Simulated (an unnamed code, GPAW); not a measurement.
# How 11 slabs and layers screen a field along the normal

A field along the normal induces a dipole p = αE. Dividing α by ε0 and the area gives a length. How does it compare with the thickness of the slab?

**Method.** GPAW 26.7.0, plane waves, PAW setups, PBE, a dipole layer in the vacuum; atoms fixed at places relaxed without an applied field with the unnamed code; α from a line through fields up to ±0.2 V/Å.

The runs side by side:

```tsv
slab	outer nuclei apart (Å)	α/(ε0 A) (Å)	difference (Å)	gap on the mesh
1T-SnSTe monolayer	3.32	5.54	+2.21	no
Ta2N(OH)2 MXene monolayer	6.56	11.86	+5.31	no
Ca(110)	7.67	12.43	+4.76	no
2H-NbOSe bilayer, 2H (AA')	8.51	9.88	+1.38	no
Na/Al(100)	8.56	12.90	+4.35	no
O/Pb(111)	9.74	12.20	+2.47	no
NaH (001), 5 units	9.75	8.97	−0.78	yes
1T-FeClI under H-SiSi-Cl chair, AB	10.25	9.39	−0.86	no
Cs/Ti(0001)	10.35	16.01	+5.66	no
Os(0001)	10.81	14.37	+3.56	no
1T-PdSeTe under Al2STe, AA	11.25	12.80	+1.55	no
```

**Reading.** The polarisable thickness runs from 5.54 to 16.01 Å. By hand for 1T-PdSeTe under Al2STe, AA: a field of 0.1 V/Å induces ε0 × 0.1 V/Å × 12.80 Å = 7.07×10⁻³ e Å per Å² of area, and a potential step of 1.28 V.

**Limits.** This is the electronic response alone; ions that move would add to it in polar layers. A slab counts as gapped where its nearest levels on the mesh lie over 0.4 eV apart, which misjudges narrow gaps and semimetals. Only 3 of the runs were spin-polarised; the others may miss a magnetic state. Spin-polarised runs started from parallel moments; another order may lie lower. A layer with an odd electron count is metallic without spin polarisation whatever its true state.

Wall times in the study that this comes from, which may hold more runs than are used here:

| program | run | level | formula | atoms | k-mesh | cutoff | hardware | runs | wall time |
| --- | --- | --- | --- | --- | --- | --- | --- | --- | --- |
| unnamed code | cell relaxation | PBE | SnTeS | 3 | 9×9×1 | 420 eV | 4 threads of Arm Neoverse V2, shared host | 1 | 20 s |
| unnamed code | cell relaxation | PBE, spin-polarised | Ta2H2NO2 | 7 | 12×12×1 | 420 eV | 4 threads of AMD EPYC 9R14 (Zen 4), shared host | 1 | 65 s |
| unnamed code | relaxation of atoms | PBE | Ca | 5 | 6×8×1 | 420 eV | 4 threads of Intel Xeon Platinum 8488C (Sapphire Rapids), shared host | 1 | 21 s |
| unnamed code | cell relaxation | PBE+D3(BJ), spin-polarised | NbSeO; FeSi2HICl2 | 6 to 7 | 9×9×1 to 12×12×1 | 420 eV | 4 threads of Arm Neoverse V1, shared host | 2 | 2.1 to 2.4 min each |
| unnamed code | relaxation of atoms | PBE | NaAl8 | 18 | 6×6×1 | 420 eV | 4 threads of Arm Neoverse V2, shared host | 1 | 46 s |
| unnamed code | relaxation of atoms | PBE | Pb16O; CsTi16 | 17 | 5×5×1 to 6×6×1 | 420 eV | 4 threads of Arm Neoverse V1, shared host | 2 | 2.4 to 3.2 min each |
| unnamed code | cell relaxation | PBE | NaH | 10 | 8×8×1 | 420 eV | 4 threads of Arm Neoverse N1, overloaded host | 1 | 69 s |
| unnamed code | relaxation of atoms | PBE | Os | 6 | 13×13×1 | 420 eV | 4 threads of AMD EPYC 7R13 (Zen 3), shared host | 1 | 17 s |
| unnamed code | cell relaxation | PBE+D3(BJ) | Al2Te2PdSeS | 7 | 9×9×1 | 420 eV | 4 threads of Arm Neoverse V1, shared host | 1 | 75 s |

[Logs are printed without paths, hosts, clocks, repeated set-up lines and the standing remarks that a program may print on its own settings, such as how far it seeks lower states.]
